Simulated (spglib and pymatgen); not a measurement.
**Ca(GePd)2: a form to analyse**

A powder of Ca(GePd)2 is tetragonal.

Simulated powder pattern, Cu Kα, λ = 1.54184 Å (kinematic, ideal powder, no thermal factors, no anomalous dispersion; the 18 strongest lines at most, above 1 %, up to 2θ = 90°):

| 2θ (°) | I/Imax (%) |
|---|---|
| 17.54 | 58 |
| 22.43 | 17 |
| 33.76 | 32 |
| 34.36 | 100 |
| 41.93 | 69 |
| 45.78 | 19 |
| 46.69 | 64 |
| 48.06 | 4.9 |
| 49.81 | 11 |
| 54.88 | 15 |
| 60.80 | 22 |
| 63.03 | 14 |
| 63.81 | 6.8 |
| 67.09 | 8.8 |
| 71.01 | 5.5 |
| 71.74 | 21 |
| 75.16 | 5.7 |
| 79.99 | 25 |

Question: What lattice and cell parameters give these lines?

Answer: Centring I, a = b = 4.309 Å, c = 10.112 Å, α = β = γ = 90.00°. Lines: 17.54° (002), 22.43° (101), 33.76° (103), 34.36° (112), 41.93° (200), 45.78° (202), 46.69° (114), 48.06° (211), 49.81° (105), 54.88° (213), 60.80° (220), 63.03° (116), 63.81° (222), 67.09° (215), 71.01° (206), 71.74° (312), 75.16° (008), 79.99° (314). The structure behind the pattern has space group I4/mmm (No. 139); the lines alone need not fix it.

Coordinates from mp-16260 of the Materials Project (computed, not measured). (spglib and pymatgen; tolerance 0.01 Å.)
